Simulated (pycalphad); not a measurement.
An equivalent pycalphad script:

```python
from pycalphad import Database, equilibrium, calculate, variables as v
import numpy as np
db = Database('COST507.tdb')
comps = ['MG', 'LI', 'AL', 'VA']
phases = ['AL12MG17', 'AL2LI3', 'AL4LI9', 'ALLI', 'ALLIMG_TAU', 'ALMG_BETA', 'ALMG_EPS', 'ALMG_GAMMA', 'BCC_A2', 'FCC_A1', 'HCP_A3', 'LIQUID']
eq = equilibrium(db, comps, phases, {v.X('LI'): 0.0448, v.X('AL'): 0.017, v.T: np.arange(1050, 349, -25), v.P: 101325, v.N: 1}, output=['HM', 'SM'])
```

CALPHAD calculation (pycalphad, COST 507 light-alloy database (1999)), 1 atm. The data set is of 1999 and partly superseded. Amounts are mole fractions of atoms. Diffusion is slow at the low end, where real alloys seldom reach equilibrium.

Results at three of the temperatures:

```
T = 1050.00 K, P = 101325 Pa, N = 1 mol of atoms
G = -53383 J/mol, H = 29786 J/mol, S = 79.21 J/(mol K)  (SER reference)
chemical potentials (J/mol): Mg -51502, Li -81564, Al -82942
phase             fraction      x(Mg)      x(Li)      x(Al)
LIQUID              1.0000     0.9382     0.0448     0.0170
```

```
T = 725.00 K, P = 101325 Pa, N = 1 mol of atoms
G = -30997 J/mol, H = 11485 J/mol, S = 58.60 J/(mol K)  (SER reference)
chemical potentials (J/mol): Mg -29765, Li -51780, Al -44267
phase             fraction      x(Mg)      x(Li)      x(Al)
HCP_A3              1.0000     0.9382     0.0448     0.0170
```

```
T = 350.00 K, P = 101325 Pa, N = 1 mol of atoms
G = -12606 J/mol, H = 416 J/mol, S = 37.21 J/(mol K)  (SER reference)
chemical potentials (J/mol): Mg -11627, Li -26970, Al -28799
phase             fraction      x(Mg)      x(Li)      x(Al)
HCP_A3              0.9655     0.9714     0.0285   0.000101
ALLI                0.0345     0.0099     0.4999     0.4902
```

Changes of the phase set, refined by bisection:

```csv
T (K),phases above,phases below
904.1,LIQUID,HCP_A3 + LIQUID
875.1,HCP_A3 + LIQUID,HCP_A3
548.4,HCP_A3,ALLI + HCP_A3
```

Database names, with the compositions (at.%) that they take in these runs: ALLI: Li 50 Al 49 Mg 1. HCP_A3 is hcp.
